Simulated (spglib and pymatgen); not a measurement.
Space group I4₁/amd, origin choice 1 (No. 141); a = b = 5.6999 Å, c = 11.8942 Å, α = β = γ = 90.00°

| atom | site | symmetry | x | y | z |
|---|---|---|---|---|---|
| Na | 4b | -4m2 | 0.0000 | 0.0000 | 0.5000 |
| Nd | 4a | -4m2 | 0.0000 | 0.0000 | 0.0000 |
| S | 8e | 2mm. | 0.0000 | 0.0000 | 0.2380 |

**Question.** What layers does a cut along (110) meet, and what is the surface unit cell?

**Answer.** Surface mesh 7.184 Å × 7.184 Å, angle 111.7°, area 47.94 Å². The stacking repeats (up to a lateral shift) every 4.030 Å. Layers (atoms within 0.1 Å grouped), per mesh:

```csv
layer,height (Å),atoms,gap to next (Å)
1,0.00,Na Nd S2,2.02
2,2.02,Na Nd S2,2.02
```

The structure is the DFT-relaxed one (GGA, GGA+U or r2SCAN) of Materials Project entry mp-676360. (spglib and pymatgen; tolerance 0.01 Å.)
